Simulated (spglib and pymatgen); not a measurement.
Space group Pnma (No. 62); a = 6.195 Å, b = 3.866 Å, c = 7.163 Å, α = β = γ = 90.00°

```json
[
 {"atom": "Mn", "site": "4c", "symmetry": ".m.", "x": "0.0263", "y": "0.2500", "z": "0.1788"},
 {"atom": "Si", "site": "4c", "symmetry": ".m.", "x": "0.2205", "y": "0.7500", "z": "0.3737"},
 {"atom": "Ir", "site": "4c", "symmetry": ".m.", "x": "0.1634", "y": "0.2500", "z": "0.5607"}
]
```

Question: Decompose the zone-centre vibrations into irreducible representations and say which are IR or Raman active.

Answer: Point group mmm, 12 atoms in the primitive cell, 36 modes. Γ = 6Ag + 3B1g + 6B2g + 3B3g + 3Au + 6B1u + 3B2u + 6B3u. Acoustic: B1u + B2u + B3u. IR active: 5B1u + 2B2u + 5B3u. Raman active: 6Ag + 3B1g + 6B2g + 3B3g. Silent: 3Au. (Labels as in phonopy's character tables, standard setting.)

Question: Which tensor components does the point group allow?

Answer: 
* **Point group**: mmm
* **Centre of inversion**: yes
* **Chiral (Sohncke) group**: no
* **Spontaneous polarisation**: forbidden
* **Dielectric tensor**: 3 independent; non-zero ε11, ε22, ε33
* **Piezoelectric tensor**: all zero
* **Elastic tensor**: 9 independent; non-zero C11, C12, C13, C22, C23, C33, C44, C55, C66

(Cartesian frame: a along x, b in the xy plane; Voigt indices.)

Structure: Materials Project mp-21851, relaxed with DFT. (spglib and pymatgen; tolerance 0.01 Å.)
